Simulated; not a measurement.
A set of related cells and their band gap.

Cell A: B6N (R-3m), 14 atoms in the cell; this is a structure built by hand that this text hasn't matched to a measured one, k-point mesh 8×8×8 on the run's own vectors.
```
B6N
1.0
    2.72057     1.57072     4.07714
   -2.72057     1.57072     4.07714
    0.00000    -3.14144     4.07714
B N
12 2
Direct
  0.67100   0.20333   0.20333
  0.32900   0.79667   0.79667
  0.20333   0.20333   0.67100
  0.79667   0.79667   0.32900
  0.20333   0.67100   0.20333
  0.79667   0.32900   0.79667
  0.33527   0.00101   0.00101
  0.66473   0.99899   0.99899
  0.00101   0.00101   0.33527
  0.99899   0.99899   0.66473
  0.00101   0.33527   0.00101
  0.99899   0.66473   0.99899
  0.62702   0.62702   0.62702
  0.37298   0.37298   0.37298
```

Cell B: B6P (R-3m), 14 atoms in the cell; this is a cell whose start was taken from, or built on, an entry of a structure database, and that this text hasn't matched to a measured one, k-point mesh 8×8×8 on the run's own vectors.
```xyz
14
Lattice="2.9970 1.7303 3.9504 -2.9970 1.7303 3.9504 0.0000 -3.4606 3.9504" Properties=species:S:1:pos:R:3 pbc="T T T"
B     -1.6004    -0.9240     7.5639
B      1.6004     0.9240     4.2874
B      0.0000     1.8480     7.5639
B      0.0000    -1.8480     4.2874
B      1.6004    -0.9240     7.5639
B     -1.6004     0.9240     4.2874
B     -0.9396    -0.5425    10.4600
B      0.9396     0.5425     1.3913
B      0.0000     1.0849    10.4600
B      0.0000    -1.0849     1.3913
B      0.9396    -0.5425    10.4600
B     -0.9396     0.5425     1.3913
P      0.0000     0.0000     7.0518
P      0.0000     0.0000     4.7995
```

Cell C: B6As (R-3m), 14 atoms in the cell; this is a structure built by hand that this text hasn't matched to a measured one, k-point mesh 8×8×8 on the run's own vectors.
```yaml
crystal:
  lattice:
    - [3.07687, 1.77643, 3.97417]
    - [-3.07687, 1.77643, 3.97417]
    - [0.00000, -3.55287, 3.97417]
  atoms:
    - { symbol: B, position: [0.27203, 0.82209, 0.82209] }
    - { symbol: B, position: [0.72797, 0.17791, 0.17791] }
    - { symbol: B, position: [0.82209, 0.82209, 0.27203] }
    - { symbol: B, position: [0.17791, 0.17791, 0.72797] }
    - { symbol: B, position: [0.82209, 0.27203, 0.82209] }
    - { symbol: B, position: [0.17791, 0.72797, 0.17791] }
    - { symbol: B, position: [0.67528, 0.98468, 0.98468] }
    - { symbol: B, position: [0.32472, 0.01532, 0.01532] }
    - { symbol: B, position: [0.98468, 0.98468, 0.67528] }
    - { symbol: B, position: [0.01532, 0.01532, 0.32472] }
    - { symbol: B, position: [0.98468, 0.67528, 0.98468] }
    - { symbol: B, position: [0.01532, 0.32472, 0.01532] }
    - { symbol: As, position: [0.60090, 0.60090, 0.60090] }
    - { symbol: As, position: [0.39910, 0.39910, 0.39910] }
```

Plane-wave PAW calculations with the program, its default PAW set, cutoff 500 eV. The structures are at rest with PBE; other levels are single points on them. Neutral cells; Fermi-Dirac smearing of at most 0.05 eV in the solids, energies taken to zero width. The lattices are those relaxed with PBE, so at other levels the solids can be strained. No structure search was made; lower ones may exist. Spin-orbit coupling is left out. A dispersion term ran beside these levels; it doesn't touch the electrons. Gaps are highest filled to lowest empty Kohn-Sham level on the run's k-point mesh, states of defects and surfaces included; edges off the mesh make the true gap smaller, and under 0.08 eV counts as none; a gap is called direct where the least direct separation is within 0.02 eV of it.

### Question
Give the band gap (eV) at the level r2SCAN, cell by cell.

### Answer
| system | r2SCAN |
|---|---|
| A | none |
| B | 2.67 (indirect) |
| C | 2.86 (indirect) |

With r2SCAN the value is lowest for A and highest for C.
